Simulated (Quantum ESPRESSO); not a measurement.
**Input and output of a self-consistent single point for SrHfO3 (Pm-3m, 5 atoms in the cell) (Quantum ESPRESSO)**

Method: LDA (PZ), GBRV 1.5 ultrasoft (LDA) pseudopotentials (plane waves; Quantum ESPRESSO).

This input was run:

```fortran
&control
    calculation = 'scf',
    prefix = 'run',
    outdir = './tmp',
    pseudo_dir = './',
    tprnfor = .true.,
    tstress = .true.,
/
&system
    ibrav = 0,
    nat = 5,
    ntyp = 3,
    ecutwfc = 40,
    ecutrho = 320,
    occupations = 'smearing',
    smearing = 'fermi-dirac',
    degauss = 0.0036749,
/
&electrons
    conv_thr = 1.0d-10,
    mixing_beta = 0.7,
/
ATOMIC_SPECIES
Sr    87.6200  sr_lda_v1.uspp.F.UPF
Hf   178.4900  hf_lda_v1.uspp.F.UPF
O     15.9990  o_lda_v1.2.uspp.F.UPF
ATOMIC_POSITIONS alat
Sr    0.5000000000    0.5000000000    0.5000000000
Hf    0.0000000000    0.0000000000    0.0000000000
O     0.0000000000    0.5000000000    0.0000000000
O     0.5000000000    0.0000000000    0.0000000000
O     0.0000000000    0.0000000000    0.5000000000
K_POINTS automatic
4 4 4  0 0 0
CELL_PARAMETERS bohr
   7.8257527246     0.0000000000     0.0000000000
   0.0000000000     7.8257527246     0.0000000000
   0.0000000000     0.0000000000     7.8257527246
```

Output, abridged:

```
     Message from routine setup:
     using ibrav=0 with symmetry is DISCOURAGED, use correct ibrav instead
     G-vector sticks info
     --------------------
     sticks:   dense  smooth     PW     G-vecs:    dense   smooth      PW
     Sum        1565     777    241                46297    16375    2801

     bravais-lattice index     =            0
     lattice parameter (alat)  =       7.8258  a.u.
     unit-cell volume          =     479.2679 (a.u.)^3
     number of atoms/cell      =            5
     number of atomic types    =            3
     number of electrons       =        40.00
     number of Kohn-Sham states=           24
     kinetic-energy cutoff     =      40.0000  Ry
     charge density cutoff     =     320.0000  Ry
     scf convergence threshold =      1.0E-10
     mixing beta               =       0.7000
     number of iterations used =            8  plain     mixing
     Exchange-correlation= SLA  PZ   NOGX NOGC
                           (   1   1   0   0   0   0   0)

     crystal axes: (cart. coord. in units of alat)
               a(1) = (   1.000000   0.000000   0.000000 )
               a(2) = (   0.000000   1.000000   0.000000 )
               a(3) = (   0.000000   0.000000   1.000000 )

     reciprocal axes: (cart. coord. in units 2 pi/alat)
               b(1) = (  1.000000  0.000000  0.000000 )
               b(2) = (  0.000000  1.000000  0.000000 )
               b(3) = (  0.000000  0.000000  1.000000 )

     ./sr_lda_v1.uspp.F.UPF
     Pseudo is Ultrasoft + core correction, Zval = 10.0
     Using radial grid of  883 points,  6 beta functions with:
     Q(r) pseudized with  6 coefficients,  rinner =    1.400   1.400   1.400
                                                       1.400   1.400

     ./hf_lda_v1.uspp.F.UPF
     Pseudo is Ultrasoft + core correction, Zval = 12.0
     Using radial grid of  921 points,  8 beta functions with:
     Q(r) pseudized with  6 coefficients,  rinner =    1.200   1.200   1.200
                                                       1.200   1.200   1.200
                                                       1.200

     ./o_lda_v1.2.uspp.F.UPF
     Pseudo is Ultrasoft + core correction, Zval =  6.0
     Using radial grid of  737 points,  5 beta functions with:
     Q(r) pseudized with  8 coefficients,  rinner =    0.900   0.900   0.900
                                                       0.900   0.900

     atomic species   valence    mass     pseudopotential
     Sr               10.00    87.62000     Sr( 1.00)
     Hf               12.00   178.49000     Hf( 1.00)
     O                 6.00    15.99900     O ( 1.00)

     48 Sym. Ops., with inversion, found

   Cartesian axes

     site n.     atom                  positions (alat units)
         1        Sr     tau(   1) = (   0.5000000   0.5000000   0.5000000  )
         2        Hf     tau(   2) = (   0.0000000   0.0000000   0.0000000  )
         3        O      tau(   3) = (   0.0000000   0.5000000   0.0000000  )
         4        O      tau(   4) = (   0.5000000   0.0000000   0.0000000  )
         5        O      tau(   5) = (   0.0000000   0.0000000   0.5000000  )

     number of k points=    10  Fermi-Dirac smearing, width (Ry)=  0.0037
                       cart. coord. in units 2pi/alat
        k(    1) = (   0.0000000   0.0000000   0.0000000), wk =   0.0312500
        k(    2) = (   0.0000000   0.0000000   0.2500000), wk =   0.1875000
        k(    3) = (   0.0000000   0.0000000  -0.5000000), wk =   0.0937500
   [... 7 lines left out ...]

     Dense  grid:    46297 G-vectors     FFT dimensions: (  45,  45,  45)

     Smooth grid:    16375 G-vectors     FFT dimensions: (  32,  32,  32)

     Initial potential from superposition of free atoms

     starting charge      37.9730, renormalised to      40.0000

     negative rho (up, down):  1.797E-01 0.000E+00

     Self-consistent Calculation

     iteration #  1     ecut=    40.00 Ry     beta= 0.70
     Davidson diagonalization with overlap
     ethr =  1.00E-02,  avg # of iterations =  2.0

     negative rho (up, down):  1.740E-01 0.000E+00

     total energy              =    -325.94259240 Ry
     estimated scf accuracy    <       1.30685685 Ry

     iteration #  2     ecut=    40.00 Ry     beta= 0.70
     Davidson diagonalization with overlap
     ethr =  3.27E-03,  avg # of iterations =  3.2

     negative rho (up, down):  1.766E-01 0.000E+00

     total energy              =    -326.11552398 Ry
     estimated scf accuracy    <       1.68647222 Ry

     iteration #  3     ecut=    40.00 Ry     beta= 0.70
     Davidson diagonalization with overlap
     ethr =  3.27E-03,  avg # of iterations =  2.2

     negative rho (up, down):  1.800E-01 0.000E+00

     total energy              =    -326.47050293 Ry
     estimated scf accuracy    <       0.00966500 Ry

   [... 7 blocks of this kind left out ...]

     iteration # 11     ecut=    40.00 Ry     beta= 0.70
     Davidson diagonalization with overlap
     ethr =  3.06E-11,  avg # of iterations =  2.0

     negative rho (up, down):  1.811E-01 0.000E+00

     total energy              =    -326.47532927 Ry
     estimated scf accuracy    <          1.2E-09 Ry

     iteration # 12     ecut=    40.00 Ry     beta= 0.70
     Davidson diagonalization with overlap
     ethr =  2.96E-12,  avg # of iterations =  3.8

     negative rho (up, down):  1.811E-01 0.000E+00

     End of self-consistent calculation

          k = 0.0000 0.0000 0.0000 (  2103 PWs)   bands (ev):

   -50.9529 -24.4088 -19.7906 -19.7906 -19.7906  -7.8324  -7.1192  -7.1192
    -6.3953  -6.3953  -6.3953   6.7161   6.7161   6.7161   7.7538   7.7538
     7.7538   8.4315   8.4315   8.4315  12.3506  12.3506  12.3506  13.0814

          k = 0.0000 0.0000 0.2500 (  2024 PWs)   bands (ev):

   -50.9527 -24.4047 -19.8574 -19.7875 -19.7875  -7.9245  -7.1064  -6.8330
    -6.3859  -6.3859  -6.0988   5.8464   6.6469   6.6469   7.1306   7.2424
     7.2424   7.3990   8.3000   8.3000  12.5894  13.6231  13.6231  14.1522

   [... 8 blocks of this kind left out ...]

     the Fermi energy is    10.7742 ev

!    total energy              =    -326.47532927 Ry
     estimated scf accuracy    <          2.8E-11 Ry
     smearing contrib. (-TS)   =      -0.00000000 Ry
     internal energy E=F+TS    =    -326.47532927 Ry

     The total energy is F=E-TS. E is the sum of the following terms:
     one-electron contribution =     -63.64325079 Ry
     hartree contribution      =      52.84116949 Ry
     xc contribution           =    -115.28760346 Ry
     ewald contribution        =    -200.38564451 Ry

     convergence has been achieved in  12 iterations

     negative rho (up, down):  1.811E-01 0.000E+00

     Forces acting on atoms (cartesian axes, Ry/au):

     atom    1 type  1   force =     0.00000000    0.00000000    0.00000000
   [... zero for the other atoms too ...]

     Total force =     0.000000     Total SCF correction =     0.000000

     negative rho (up, down):  1.811E-01 0.000E+00
          total   stress  (Ry/bohr**3)                   (kbar)     P=      -93.66
  -0.00063667   0.00000000   0.00000000          -93.66        0.00        0.00
   0.00000000  -0.00063667   0.00000000            0.00      -93.66        0.00
   0.00000000   0.00000000  -0.00063667            0.00        0.00      -93.66

   JOB DONE.
```

The run converged in 12 iterations.

The starting cell comes from a database of computed structures (which also holds hypothetical and non-ambient phases and stackings), without a prior relaxation at this level. With a pressure of about -9 GPa the cell is away from its equilibrium volume at this level.

Cost on one core of a shared machine: roughly 50 s.
